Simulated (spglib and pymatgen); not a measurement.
Simulated powder pattern, Cu Kα1, λ = 1.54056 Å (kinematic, ideal powder, no thermal factors, no anomalous dispersion; the 14 strongest lines at most, above 1 %, up to 2θ = 90°):

```
2θ (°)  I/Imax (%)
------  ----------
11.51           15
23.14           32
25.24           40
26.78           55
28.68           15
28.82           40
29.95          100
29.98           99
38.96           26
41.24           18
41.29           19
49.75           40
51.81           17
52.96           13
```

Q: Pick the candidate that matches the pattern.
A. CaTiO3, Pnma (No. 62), a = 5.4628 Å, b = 7.6364 Å, c = 5.3720 Å, α = β = γ = 90.00°
B. CaSiO3, P-1 (No. 2), a = 7.0844 Å, b = 7.3253 Å, c = 7.9332 Å, α = 103.40°, β = 95.28°, γ = 90.05°
C. Ca3SiO5, R3m, hexagonal axes (No. 160), a = b = 7.1798 Å, c = 25.4651 Å, α = β = 90.00°, γ = 120.00°
D. Li2Si2O5, Ccc2 (No. 37), a = 5.7908 Å, b = 14.6136 Å, c = 4.7695 Å, α = β = γ = 90.00°

A: B, CaSiO3, P-1 (No. 2), a = 7.0844 Å, b = 7.3253 Å, c = 7.9332 Å, α = 103.40°, β = 95.28°, γ = 90.05°

Other candidates: Ca3SiO5, DFT-relaxed, Materials Project mp-558273; CaTiO3, DFT-relaxed, Materials Project mp-4019; Li2Si2O5, DFT-relaxed, Materials Project mp-4117.

Structure: Materials Project mp-4429, relaxed with DFT. By spglib and pymatgen, symprec 0.01 Å.
